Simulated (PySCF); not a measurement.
Gas-phase reaction: SiBr2 + 4 F + 2 H → 2 HBr + SiF4

Computed with PySCF and rigid-rotor harmonic-oscillator thermochemistry at 1 bar. The comparison is the NASA 1993 polynomial table, which mixes measured and estimated data. 6-31G* has spherical d functions here. Open shells (unrestricted): F (multiplicity 2), H (multiplicity 2); the rest are closed-shell singlets. Spin-orbit splitting is ignored; it lowers the true energy and changes the entropy of F. Br: all electrons, no relativistic terms. The table's entry may be an old estimate for SiBr2 (not checked at source).

HF/6-31G* gives ΔH°(298 K) = -1718.6 kJ.

**Question.** What does PBE0/def2-TZVP give, and where does the table lie?

**Answer.** PBE0/def2-TZVP: -2287.0 kJ. Table: -2389.1 kJ.
